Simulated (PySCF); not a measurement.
Gas-phase reaction: 2 H3SiGeH3 + Si ⇌ 2 GeH3 + c-Si3H6

Energies from PySCF (xtb for GFN2), thermal terms from the rigid-rotor harmonic-oscillator model, ideal gas at 1 bar. † marks an energy on the PBE0/def2-TZVP geometry and frequencies; other levels use their own. CCSD(T) freezes the core. 6-31G* has spherical d functions here. Open shells (unrestricted): Si (multiplicity 3, electronic degeneracy 9), GeH3 (multiplicity 2); the rest are closed-shell singlets. GFN2 has no spin-polarisation term. Spin-orbit splitting is ignored; it lowers the true energy and changes the entropy of Si. B3LYP is the form with VWN-RPA correlation. Ge: all electrons, no relativistic terms. GeH3, c-Si3H6: computed as isolated molecules; such fragments, hydroxides, amides, oligomers or adducts are transient or little studied in the gas. CCSD(T) isn't extrapolated to the basis-set limit; its ΔH°(298 K) is 51.9 kJ in def2-SVP and 46.1 kJ in def2-TZVPP. The harmonic model lacks anharmonicity and excited electronic states, which grow with temperature; levels with a mode under 35 cm⁻¹ are left out. Internal rotation in H3SiGeH3 is treated as a harmonic vibration of one conformer, which makes the entropy rough.

| level | ΔE electronic, kJ | ΔH°(298 K), kJ | ΔS°(298 K), J/K | ΔG°(2000 K), kJ |
|---|---|---|---|---|
| B3LYP/6-31G* | 51 | 37 | 10 | 27 |
| BLYP/def2-TZVP† | 37 | 24 | 13 | 8 |
| CCSD(T)/def2-TZVPP† | 59 | 46 | 13 | 29 |
| GFN2-xTB | 164 | 140 | 2 | 138 |
| PBE0/def2-QZVP† | 14 | 1 | 13 | -16 |
| PBE0/def2-SVP† | 19 | 6 | 13 | -11 |
| ωB97X-V/def2-TZVP† | 34 | 21 | 13 | 4 |
ΔH° is lowest at PBE0/def2-QZVP† and highest at GFN2-xTB. No reference value is set beside these.
